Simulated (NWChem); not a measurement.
A series in which one site is exchanged, each optimised at PBE0/def2-SVP with NWChem, gas phase unless a solvent is named. All stand in one matching conformer (torsions within 35°), which need not be the lowest. For some, no frequency run checked for a minimum. def2 effective core potentials on In; no spin-orbit coupling.

A: B(F)(C=C)F (C$_{2}$H$_{3}$BF$_{2}$; site = B)
B: C=[CH][Al]([F])[F] (C2H3AlF2; site = Al)
C: [F][Ga]([F])[CH]=C (C2H3F2Ga; site = Ga)
D: C=[CH][In]([F])[F] (C$_{2}$H$_{3}$F$_{2}$In; site = In)

Problem. Rank them by dipole (D), PBE0/def2-SVP, lowest first.

Solution. A (1.96), B (2.43), C (3.56), D (4.47)
